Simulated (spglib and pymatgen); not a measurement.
Space group Pnnm (No. 58); a = 6.664 Å, b = 16.185 Å, c = 4.333 Å, α = β = γ = 90.00°

```
atom  site  symmetry       x       y       z
----  ----  --------  ------  ------  ------
Ca      4g       ..m  0.7227  0.1955  0.0000
Ca      2a     ..2/m  0.0000  0.0000  0.0000
In      4g       ..m  0.1392  0.5882  0.0000
As      4g       ..m  0.2565  0.4295  0.0000
As      4g       ..m  0.2300  0.1723  0.0000
```

Problem. What layers does a cut along (001) meet, and what is the surface unit cell?

Solution. Surface mesh 6.664 Å × 16.185 Å, angle 90.0°, area 107.86 Å². The stacking repeats (up to a lateral shift) every 4.333 Å. Layers (atoms within 0.1 Å grouped), per mesh:

```tsv
layer	height (Å)	atoms	gap to next (Å)
1	0.00	As4 Ca3 In2	2.17
2	2.17	As4 Ca3 In2	2.17
```

Structure: Materials Project mp-650513, relaxed with DFT. (spglib and pymatgen; tolerance 0.01 Å.)
